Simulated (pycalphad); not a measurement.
An equivalent pycalphad script:

```python
from pycalphad import Database, equilibrium, calculate, variables as v
import numpy as np
db = Database('COST507.tdb')
comps = ['W', 'TI', 'VA']
phases = ['BCC_A2', 'HCP_A3', 'LIQUID']
eq = equilibrium(db, comps, phases, {v.X('TI'): 0.909, v.T: np.arange(3850, 499, -100), v.P: 101325, v.N: 1}, output=['HM', 'SM'])
```

Source of the numbers: pycalphad with the COST 507 light-alloy database (1999); pressure 1 atm. No gas phase is included, though pure Ti would boil below 3577 °C. The data set is of 1999 and partly superseded. Amounts are mole fractions of atoms. Diffusion is slow at the low end, where real alloys seldom reach equilibrium.

Results at three of the temperatures:

```
T = 3750.00 K, P = 101325 Pa, N = 1 mol of atoms
G = -332138 J/mol, H = 157430 J/mol, S = 130.55 J/(mol K)  (SER reference)
chemical potentials (J/mol): W -343530, Ti -330998
phase             fraction       x(W)      x(Ti)
LIQUID              1.0000     0.0910     0.9090
```

```
T = 2350.00 K, P = 101325 Pa, N = 1 mol of atoms
G = -163330 J/mol, H = 93000 J/mol, S = 109.08 J/(mol K)  (SER reference)
chemical potentials (J/mol): W -157051, Ti -163959
phase             fraction       x(W)      x(Ti)
LIQUID              1.0000     0.0910     0.9090
```

```
T = 2250.00 K, P = 101325 Pa, N = 1 mol of atoms
G = -152539 J/mol, H = 86755 J/mol, S = 106.35 J/(mol K)  (SER reference)
chemical potentials (J/mol): W -147336, Ti -153060
phase             fraction       x(W)      x(Ti)
LIQUID              0.9495     0.0776     0.9224
BCC_A2              0.0505     0.3423     0.6577
```

Changes of the phase set, refined by bisection:

| T (°C) | phases above | phases below |
|---|---|---|
| 2030.1 | liquid | bcc + liquid |
| 1783.9 | bcc + liquid | bcc |
| 748.8 | bcc | bcc + hcp |

BCC_A2 is bcc.
